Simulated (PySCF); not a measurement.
Gas-phase reaction: AlOCl + AlCl ⇌ Al₂O + 2 Cl

Energies from PySCF (xtb for GFN2), thermal terms from the rigid-rotor harmonic-oscillator model, ideal gas at 1 bar. 'Table' is the NASA 1993 thermochemical table (part measured, part estimated). After a fit of one offset per element over all species, the range-separated, M06-2X, PBE0/def2-QZVP and CCSD(T)/def2-TZVPP enthalpies, where run, lie to one side of the table for AlOCl (+112 kJ/mol), AlCl (-22 kJ/mol), Al₂O (-34 kJ/mol): a fault of the table's entry, another state or a shared error of the levels is possible; this was not checked at source. S°(298 K) at PBE0/def2-TZVP differs from the NASA 1993 table for AlOCl (+8 J/mol/K), Al₂O (+6 J/mol/K); whether the harmonic model or the table's entry is off was not settled. † marks an energy on the PBE0/def2-TZVP geometry and frequencies; other levels use their own. MP2 and CCSD(T) freeze the core. Open shells (unrestricted): Cl (multiplicity 2, electronic degeneracy 6); the rest are closed-shell singlets. GFN2 has no spin-polarisation term. Spin-orbit splitting is ignored; it lowers the true energy and changes the entropy of Cl. For this reaction the table lies outside the span of B3LYP, CCSD(T), M06-2X, MP2, PBE0, r2SCAN, ωB97M-V, ωB97X-V in their largest bases here; which side is off was not settled. MP2 isn't extrapolated to the basis-set limit; its ΔH°(298 K) is 363.2 kJ in def2-SVP and 419.1 kJ in def2-TZVPP. CCSD(T) isn't extrapolated to the basis-set limit; its ΔH°(298 K) is 318.6 kJ in def2-SVP and 364.0 kJ in def2-TZVPP. The harmonic model lacks anharmonicity and excited electronic states, which grow with temperature; levels with a mode under 35 cm⁻¹ are left out. Soft modes under 120 cm⁻¹ make the harmonic entropy rough for Al₂O. The table's entry may be an old estimate for AlOCl, AlCl, Al₂O (not checked at source). Warning, large T1 diagnostic: Al₂O, AlOCl (CCSD(T)/def2-SVP†).

```json
[
 {"level": "table", "ΔH°(298 K), kJ": "497.0", "minus table": "-", "ΔG°(1000 K), kJ": "386.3"},
 {"level": "CCSD(T)/def2-SVP†", "ΔH°(298 K), kJ": "318.6", "minus table": "-178.4", "ΔG°(1000 K), kJ": "205.6"},
 {"level": "GFN2-xTB", "ΔH°(298 K), kJ": "534.8", "minus table": "37.8", "ΔG°(1000 K), kJ": "423.4"},
 {"level": "HF/def2-TZVP†", "ΔH°(298 K), kJ": "188.6", "minus table": "-308.4", "ΔG°(1000 K), kJ": "75.7"},
 {"level": "MP2/def2-TZVPP†", "ΔH°(298 K), kJ": "419.1", "minus table": "-77.9", "ΔG°(1000 K), kJ": "306.1"},
 {"level": "PBE/def2-SVP", "ΔH°(298 K), kJ": "406.9", "minus table": "-90.1", "ΔG°(1000 K), kJ": "295.5"},
 {"level": "PBE0/def2-TZVP", "ΔH°(298 K), kJ": "383.6", "minus table": "-113.4", "ΔG°(1000 K), kJ": "270.6"},
 {"level": "r2SCAN/def2-TZVP†", "ΔH°(298 K), kJ": "411.2", "minus table": "-85.8", "ΔG°(1000 K), kJ": "298.2"}
]
```
